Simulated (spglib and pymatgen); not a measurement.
Space group P-1 (No. 2); a = 4.8035 Å, b = 9.3034 Å, c = 11.8762 Å, α = 67.52°, β = 85.01°, γ = 78.96°

```tsv
atom	site	symmetry	x	y	z
Ba	2i	1	0.6179	0.5578	0.2458
Ba	2i	1	0.2653	0.1969	0.2065
H	1e	-1	0.5000	0.5000	0.0000
P	2i	1	0.1656	0.2197	0.5539
P	1a	-1	0.0000	0.0000	0.0000
F	2i	1	0.5944	0.5993	0.0106
F	2i	1	0.1535	0.4792	0.2170
F	2i	1	0.7317	0.2860	0.2236
F	2i	1	0.1054	0.6992	0.5356
F	2i	1	0.0456	0.0544	0.6116
F	2i	1	0.0076	0.7221	0.3404
F	2i	1	0.4399	0.1398	0.6456
F	2i	1	0.3438	0.1644	0.4497
F	2i	1	0.2918	0.3863	0.4987
F	2i	1	0.2600	0.9154	0.0972
F	2i	1	0.1204	0.1670	0.9555
F	2i	1	0.8048	0.0477	0.1045
```

Primitive lattice vectors (Å):
```
 4.8035   0.0000   0.0000
 1.7817   9.1312   0.0000
 1.0340   4.4253  10.9723
```

Q: Give the reciprocal lattice vectors (with 2π) and the volume of the Brillouin zone.

A: rows in 1/Å:
```
 1.3081  -0.2552  -0.0203
 0.0000   0.6881  -0.2775
 0.0000   0.0000   0.5726
```

Zone volume 0.5154 Å⁻³.

Q: Reduce the Γ-centred 7×4×3 Monkhorst–Pack mesh by symmetry and time reversal: how many points are left?

A: 43 of 84.

The structure is the DFT-relaxed one (GGA, GGA+U or r2SCAN) of Materials Project entry mp-1203328. (spglib and pymatgen; tolerance 0.01 Å.)
